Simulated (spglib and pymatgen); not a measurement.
**VRu structure problem**

Consider the following.

```xyz
2
Lattice="3.0028 0.0000 0.0000 0.0000 3.0028 0.0000 0.0000 0.0000 3.0028" Properties=species:S:1:pos:R:3 pbc="T T T"
V      1.5014     1.5014     1.5014
Ru     0.0000     0.0000     0.0000
```

Question: Find the space group, the conventional cell and the occupied Wyckoff positions.

Answer: Cubic, point group m-3m, Pearson symbol cP2, CsCl type structure; the primitive cell holds 2 atoms. Sites, in one of the equivalent choices of origin:

Space group Pm-3m (No. 221); a = b = c = 3.003 Å, α = β = γ = 90.00°

| atom | site | symmetry | x | y | z |
|---|---|---|---|---|---|
| V | 1b | m-3m | 0.5000 | 0.5000 | 0.5000 |
| Ru | 1a | m-3m | 0.0000 | 0.0000 | 0.0000 |

The structure is the DFT-relaxed one (GGA, GGA+U or r2SCAN) of Materials Project entry mp-1395. Analysis: spglib and pymatgen, 0.01 Å.
